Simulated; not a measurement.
One start relaxed at several levels (unnamed code in def2-SVP with def2 ECPs; the program runs unrestricted): [Hf(Cp)2Cl]+, multiplicity 3.

```xyz
22

Hf     0.3120     0.5662     0.0360
C      1.5749    -1.2264     1.0402
C      0.1703    -1.5980     1.1971
C     -0.4858    -0.5774     2.0018
C      0.5913     0.3521     2.4219
C      1.7915    -0.0802     1.8394
H      2.2945    -1.8703     0.6060
H     -0.3046    -2.5016     0.8422
H     -1.4040    -0.6087     2.4440
H      0.4587     1.0820     3.1314
H      2.7540     0.2735     2.0706
C     -1.4736    -0.5390    -1.2363
C     -0.2607    -0.6651    -1.9558
C      0.0999     0.6717    -2.3637
C     -0.8319     1.5448    -1.8344
C     -1.7916     0.8484    -1.0805
H     -2.1114    -1.3928    -0.9067
H      0.0699    -1.5738    -2.3710
H      0.8514     0.8897    -3.1148
H     -0.9291     2.6379    -2.0773
H     -2.7938     1.2336    -0.7495
Cl     1.4182     2.5335     0.0595
```
Charge +1, spin multiplicity 3.

Bonds are judged by distance (1.2 times the sum of covalent radii, 1.32 for bridging hydrogen, 1.5 where pieces are held stiffly; atoms across a flat four-ring of two O, N, S or halogen bridges, and doubly bridged s-block atoms, are not joined).

The multiplicity alone is fixed; the levels may sit in different spatial states.

| level | first stationary point | lowering from it (kcal/mol) | final structure | point group | C–C bonds (Å) | Cl–Hf bonds (Å) | C–H bonds (Å) | lowest mode (cm⁻¹) | rough cost (core-s, shared machine) |
|---|---|---|---|---|---|---|---|---|---|
| PBE | minimum | 0.0 | same bonds | C2v | 1.416 to 1.449 | 2.357 | 1.097 to 1.099 | 22 | 3000 |
| r2SCAN | very flat minimum (lowest mode 16 cm⁻¹; its symmetry is not resolved) | 0.0 | same bonds | C2v | 1.409 to 1.443 | 2.351 | 1.091 to 1.092 | 16 | 7000 |
| PBE0 | very flat minimum (lowest mode 15 cm⁻¹; its symmetry is not resolved) | 0.0 | same bonds | C2v | ___ | ___ | ___ | 15 | 8000 |

Estimate the withheld PBE0 entries.


- PBE0, C–C bonds (Å): 1.404 to 1.440
- PBE0, Cl–Hf bonds (Å): 2.343
- PBE0, C–H bonds (Å): 1.090 to 1.091

Spin–orbit coupling is left out, which matters for heavy atoms.
PBE: At this level the state lies 44.5 kcal/mol above the end found at multiplicity 1.
PBE, PBE0: At the end point <S²> = 2.01.
r2SCAN: At this level the state lies 44.2 kcal/mol above the end found at multiplicity 1.
r2SCAN: At the end point <S²> = 2.02.
PBE0: At this level the state lies 49.9 kcal/mol above the end found at multiplicity 1.
